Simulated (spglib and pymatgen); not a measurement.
## Cu₃SbF₁₂: a form to analyse

Cu3SbF12: cubic, a = 7.7441 Å, b = 7.7441 Å, c = 7.7441 Å, α = 90.00°, β = 90.00°, γ = 90.00°.

Task: Compute d for (102) and (-1 3 0) and their interplanar angle.

Result: d(102) = 3.463 Å, d(-1 3 0) = 2.449 Å, angle between normals 98.1°; both lie in the zone [-6 -2 3].

Task: Give the spacings of the planes (2 -1 2) and (-1 3 -2) and the angle between them.

Result: d(2 -1 2) = 2.581 Å, d(-1 3 -2) = 2.070 Å, angle between normals 143.3°; both lie in the zone [-4 2 5].

Task: Compute d for (320) and (2 -1 3) and their interplanar angle.

Result: d(320) = 2.148 Å, d(2 -1 3) = 2.070 Å, angle between normals 72.8°; both lie in the zone [6 -9 -7].

The structure is the DFT-relaxed one (GGA, GGA+U or r2SCAN) of Materials Project entry mp-1232290. By spglib and pymatgen, symprec 0.01 Å.
